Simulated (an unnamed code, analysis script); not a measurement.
**MnPt: E(M) from dE/dM**

For MnPt, rebuild E(M) from the holding fields alone, and find where a free run should settle.

Main program and level: unnamed code; PBEsol, PAW set soft_1 (files made for PBE).

## Step 1: The starting structure

It takes space group P4/mmm (No. 123, tetragonal). The conventional cell has a = 2.830 Å, b = 2.830 Å, c = 3.660 Å, α = 90.00°, β = 90.00°, γ = 90.00°. Nearest to Mn lie 8 Pt at 2.71 Å and 4 Mn at 2.83 Å. Nearest to Pt lie 8 Mn at 2.71 Å and 4 Pt at 2.83 Å. Farther neighbours are not listed.

As a file:

```cif
data_structure
_symmetry_space_group_name_H-M 'P 1'
_symmetry_Int_Tables_number 1
_cell_length_a 2.8300
_cell_length_b 2.8300
_cell_length_c 3.6600
_cell_angle_alpha 90.000
_cell_angle_beta 90.000
_cell_angle_gamma 90.000
_cell_volume 29.31
loop_
_atom_site_label
_atom_site_type_symbol
_atom_site_fract_x
_atom_site_fract_y
_atom_site_fract_z
_atom_site_occupancy
Mn1 Mn 0.00000 0.00000 0.00000 1
Pt2 Pt 0.50000 0.50000 0.50000 1
```

## Step 2: One of the runs

Input file input.yaml:

```yaml
crystal:
  lattice:
    - [2.83, 0.0, 0.0]
    - [0.0, 2.83, 0.0]
    - [0.0, 0.0, 3.66]
  atoms:
    - { symbol: Mn, position: [0.0, 0.0, 0.0], spin: 0.556 }
    - { symbol: Pt, position: [0.5, 0.5, 0.5] }
magnetization:
  spin_polarized: true
  initial_magnetization: 0.556
  spin_locking: { lock_magnetization: hard }
kpoints:
  mp_grid: { grid: [14, 14, 11] }
hamiltonian:
  xc: pbesol
  pseudopotentials: { kind: paw, paw: { folder: soft_1 }, xc_functional: pbe }
scf:
  occupations: { method: fermi_dirac, width: 0.05 }
  max_iter: 120
  convergence: { dr2_threshold: 1.0e-08 }
  lower_state_search: "off"
basis:
  ecutwfc: 420.0
```

The run is started by

```sh
$ dft run input.yaml --threads 1 --pin off --max-ram 2560MiB --backend cpu --events-out ev --progress --plain --runs-dir out
```

Numbers of over 12 decimals in the logs are rounded to 6 here.

The log of the run:

```text
Engine: dft, x86_64-unknown-linux-gnu
Pseudopotentials: kind: paw
Pseudopotential: Mn, paw, valence charge 15, recommended cutoff 420 eV (normal), soft_1/Mn.paw
Pseudopotential: Pt, paw, valence charge 18, recommended cutoff 420 eV (normal), soft_1/Pt.paw
Functional definition: PBEsol
  exchange = pbesol_x
  correlation = pbesol_c
Crystal: 2 atoms, lattice volume = 29.313 Å³
[...]
E_nonlocal   = 662.683239
  E_hartree    = 1317.069135
  E_xc         = -338.130896
  E_vxc        = -408.384163  (∫ρ·V_xc dr)
  E_paw        = -10640.695645  (= ΣΔE_a)
  E_vpaw       = -665.073465  (= ΣTr[D̂ρ^β])
  E_aug_tail   = 0.001279  (compensation charges beyond the density's cutoff)
  E_ewald      = -4646.545741
  E_core_change = 0.456682  (= ΣΔE_core)
  E_smearing   = -0.035959  (= −TS)
  E_closure    = -0.000000  (closes the sum)
  Σ components = -16253.778241   (vs F -16253.778241, Δ=0.00e0)
[key lines of the parts left out:]
SCF converged after 18 iterations
Magnetization: 0.5560 μB (16.7780 up, 16.2220 down)
Free energy (F): -16253.778241 eV
Fermi energy:    19.067786 (↑ 18.886054, ↓ 19.249518) eV
```

Run time: 62 s. Hardware: 1 thread of Intel Xeon at 2.50GHz (Skylake/Cascade Lake), shared host; peak memory 0.45 GiB.

## Step 3: The table

The runs differ in the fixed total moment M alone. Energies count from a run without spin. The field is B = (E_F↑ − E_F↓)/2μB.

| M (μB a cell) | E (meV a cell) | B (T) |
| --- | --- | --- |
| 0.556 | -62.08 | -3140 |
| 1.111 | ? | -4046 |
| 1.667 | -313.48 | -4060 |
| 2.222 | -440.46 | -3867 |
| 2.778 | -574.66 | -4578 |
| 3.333 | -723.16 | -4391 |
| 3.889 | -837.12 | -2267 |
| 4.444 | -827.43 | 3668 |
| 5 | -516.37 | 16424 |

Wanted: E at M = 1.111 μB.

## Step 4: The relation

Moving δN electrons from the down to the up channel costs (E_F↑ − E_F↓) δN and raises M by 2 μB δN, so dE/dM = (E_F↑ − E_F↓)/2μB = B, and one tesla is 0.05788 meV per μB. Between neighbours the trapezoid rule gives ΔE ≈ ½ (B₁ + B₂) ΔM × 0.05788:

| from M | to M | ΔE by the rule (meV) | ΔE of the runs (meV) |
| --- | --- | --- | --- |
| 0.556 | 1.111 | -115.42 | ? |
| 1.111 | 1.667 | -130.44 | ? |
| 1.667 | 2.222 | -127.34 | -126.98 |
| 2.222 | 2.778 | -135.89 | -134.19 |
| 2.778 | 3.333 | -144.06 | -148.51 |
| 3.333 | 3.889 | -107.13 | -113.96 |
| 3.889 | 4.444 | 22.51 | 9.70 |
| 4.444 | 5 | 323.31 | 311.06 |

So E(1.111) ≈ -62.08 + ½ × (-3140 + -4046) × 0.555 × 0.05788 = -177.5 meV.

## Step 5: Where the field vanishes

B changes sign from negative to positive between 3.889 and 4.444 μB, a minimum of E. Linear interpolation puts B = 0 at M = 3.889 + 2267 × 0.555 / 5934 = 4.10 μB.

## Step 6: Results

| Property | Result |
| --- | --- |
| predicted energy | -177 meV |
| computed energy | -183 meV |
| moment at B = 0, by hand and by a free run | 4.10 and 4.15 μB |

What this shows: The rule predicts -177.5 meV, and the run gave -182.8 meV; the trapezoid rule takes B as linear between the points. A free run settled at 4.15 μB, against 4.10 μB by hand. Only parallel starts were used; spin–orbit coupling and spin fluctuations are left out. Energies are free energies at a smearing of 0.05 eV, and with partly filled levels differences shift, at times strongly, as the smearing goes to zero. In doubt: the program's search for lower states was switched off, so a lower magnetic state than those reached may exist.

[Logs and program files are shortened in this print: banners, set-up blocks, solver, clock and traceback lines can be left out without a mark of their own.]

[Logs are printed without paths, hosts, clocks, repeated set-up lines and the standing remarks that a program may print on its own settings, such as how far it seeks lower states.]

[Hosts, paths, dates, database ids (printed as entryN), source tags and the programs' standing remarks are cut or masked in the printed files.]
